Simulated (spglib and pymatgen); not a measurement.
Space group Cmcm (No. 63); a = 4.349 Å, b = 14.465 Å, c = 16.048 Å, α = β = γ = 90.00°

```
atom  site  symmetry       x       y       z
----  ----  --------  ------  ------  ------
Sn      8f       m..  0.0000  0.1332  0.0207
Sb      4c       m2m  0.0000  0.2041  0.7500
S       8f       m..  0.0000  0.7288  0.0854
I       8f       m..  0.0000  0.4327  0.1324
I       4c       m2m  0.0000  0.1498  0.2500
```

Q: What layers does a cut along (001) meet, and what is the surface unit cell?

A: Surface mesh 4.349 Å × 7.552 Å, angle 106.7°, area 31.45 Å². The stacking repeats (up to a lateral shift) every 16.048 Å. Layers (atoms within 0.1 Å grouped), per mesh:

```json
[
 {"layer": "1", "height (Å)": "0.00", "atoms": "I Sb", "gap to next (Å)": "1.89"},
 {"layer": "2", "height (Å)": "1.89", "atoms": "I", "gap to next (Å)": "0.75"},
 {"layer": "3", "height (Å)": "2.64", "atoms": "S", "gap to next (Å)": "1.04"},
 {"layer": "4", "height (Å)": "3.68", "atoms": "Sn", "gap to next (Å)": "0.66"},
 {"layer": "5", "height (Å)": "4.34", "atoms": "Sn", "gap to next (Å)": "1.04"},
 {"layer": "6", "height (Å)": "5.38", "atoms": "S", "gap to next (Å)": "0.75"},
 {"layer": "7", "height (Å)": "6.14", "atoms": "I", "gap to next (Å)": "1.89"},
 {"layer": "8", "height (Å)": "8.02", "atoms": "I Sb", "gap to next (Å)": "1.89"},
 {"layer": "9", "height (Å)": "9.91", "atoms": "I", "gap to next (Å)": "0.75"},
 {"layer": "10", "height (Å)": "10.67", "atoms": "S", "gap to next (Å)": "1.04"},
 {"layer": "11", "height (Å)": "11.70", "atoms": "Sn", "gap to next (Å)": "0.66"},
 {"layer": "12", "height (Å)": "12.37", "atoms": "Sn", "gap to next (Å)": "1.04"},
 {"layer": "13", "height (Å)": "13.41", "atoms": "S", "gap to next (Å)": "0.75"},
 {"layer": "14", "height (Å)": "14.16", "atoms": "I", "gap to next (Å)": "1.89"}
]
```

Structure: Materials Project mp-561134, relaxed with DFT. Analysis: spglib and pymatgen, 0.01 Å.
